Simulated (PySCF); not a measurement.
Gas-phase reaction: 2 SiH3 + 4 O2 ⇌ 2 SiO + 3 H2O2

Method: PySCF energies (xtb for GFN2) plus ideal-gas RRHO corrections (1 bar). Table values come from the NASA 1993 polynomials. After a fit of one offset per element over all species, the range-separated, M06-2X, PBE0/def2-QZVP and CCSD(T)/def2-TZVPP enthalpies, where run, lie to one side of the table for SiH3 (-20 kJ/mol): a fault of the table's entry, another state or a shared error of the levels is possible; this was not checked at source. S°(298 K) at PBE0/def2-TZVP differs from the NASA 1993 table for H2O2 (-8 J/mol/K); whether the harmonic model or the table's entry is off was not settled. † marks an energy on the PBE0/def2-TZVP geometry and frequencies; other levels use their own. CCSD(T) freezes the core. Open shells (unrestricted): SiH3 (multiplicity 2), O2 (multiplicity 3); the rest are closed-shell singlets. GFN2 has no spin-polarisation term. B3LYP is the form with VWN-RPA correlation. For this reaction the table lies outside the span of B3LYP, CCSD(T), M06-2X, MP2, PBE0, r2SCAN, ωB97M-V, ωB97X-V in their largest bases here; which side is off was not settled. No R ln 2 is added for the mirror-image form of H2O2. CCSD(T) isn't extrapolated to the basis-set limit; its ΔH°(298 K) is -768.3 kJ in def2-SVP and -931.0 kJ in def2-TZVPP. The harmonic model lacks anharmonicity and excited electronic states, which grow with temperature; levels with a mode under 35 cm⁻¹ are left out. Internal rotation in H2O2 is treated as a harmonic vibration of one conformer, which makes the entropy rough. The table's entry may be an old estimate for SiH3, SiO (not checked at source). Warning, large T1 diagnostic: SiO (CCSD(T)/def2-TZVPP†). Warning, point group unlike the PBE0 one: H2O2 (GFN2-xTB).

log10 K (1 bar standard state):

```
T (K)  table  B3LYP/def2-TZVP†  BLYP/def2-TZVP†  CCSD(T)/def2-TZVPP†  GFN2-xTB  M06-2X/def2-TZVP†
-----  -----  ----------------  ---------------  -------------------  --------  -----------------
500    100.8              78.6             79.3                 89.3     203.4               86.5
1000    46.8              35.1             35.5                 40.5      97.6               39.1
1800    22.7              15.7             15.9                 18.7      50.4               17.9
2000    19.6              13.2             13.4                 15.9      44.5               15.2
2500    14.1               8.8              8.9                 11.0      33.9               10.4
```
Ten kJ in ΔG° is worth 1.04 decades in K at 500 K and 0.21 at 2500 K.
